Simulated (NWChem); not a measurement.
|  | SMILES | formula | geometry optimised at |
|---|---|---|---|
| A | C1[SiH2]C=CO1 | C3H6OSi | B3LYP/6-31G* (spherical d) |
| B | N[SiH2]CF | CH6FNSi | B3LYP/6-31G* (spherical d) |
| C | F[SiH2]NC | CH6FNSi | B3LYP/6-31G* (spherical d) |
| D | NC[SiH2]F | CH6FNSi | B3LYP/6-31G* (spherical d) |

Q: Rank by solvation free energy in water, lowest first, as NWChem gives it at B3LYP/6-31G* with SMD on gas-phase geometries. Flexible species stand in one conformer each, which need not be the lowest.

A: D (-2.9 kcal/mol), B (-2.0 kcal/mol), C (-0.4 kcal/mol), A (0.4 kcal/mol)
